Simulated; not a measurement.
System: sum formula H₂GeO₂ (charge -1, doublet). 
Coordinates optimised at B3LYP-D3(BJ)/def2-TZVP:
```
Ge
O 1 1.9262
H 2 0.9640 1 104.80
O 1 1.9262 2 94.34 3 46.66
H 4 0.9640 1 104.80 2 46.66
```
Charge -1, spin multiplicity 2.

Parts of the frozen-core correlation energy in 6-31G* (hartree). Frozen orbitals: 16; correlated occupied orbitals by spin: 10 and 9; virtual: 43 and 44. Open shells are spin-unrestricted. Spin-orbit coupling is left out. No relativistic terms.

| term | value |
|---|---|
| reference (HF) | -2225.97466 |
| MP2 opposite-spin | -0.32508 |
| MP2 same-spin | -0.11802 |
| CCSD correlation | -0.46083 |
| (T) | -0.00976 |
| T1 diagnostic | 0.018 |
| largest doubles amplitude | 0.048 |
| <S^2> of the reference | 0.767 |
